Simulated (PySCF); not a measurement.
Gas-phase reaction: WCl6 + 6 ClF ⇌ WF6 + 6 Cl2

Computed with PySCF and rigid-rotor harmonic-oscillator thermochemistry at 1 bar. † marks an energy on the PBE0/def2-TZVP geometry and frequencies. MP2 freezes the core. All species are closed-shell singlets. W: scalar-relativistic def2 core potential, no spin-orbit coupling. MP2 isn't extrapolated to the basis-set limit.

```csv
level,"ΔH°(298 K), kJ"
BLYP/def2-TZVP†,-909
HF/def2-TZVP†,-1032
MP2/def2-SVP†,-863
MP2/def2-TZVPP†,[?]
PBE/def2-TZVP†,[?]
PBE0/def2-QZVP†,[?]
LDA/def2-TZVP†,-887
ωB97X-V/def2-TZVP†,[?]
```

Problem. Some entries are withheld; supply them.

Solution. 
- MP2/def2-TZVPP†, ΔH°(298 K), kJ: -867
- PBE/def2-TZVP†, ΔH°(298 K), kJ: -886
- PBE0/def2-QZVP†, ΔH°(298 K), kJ: -928
- ωB97X-V/def2-TZVP†, ΔH°(298 K), kJ: -949
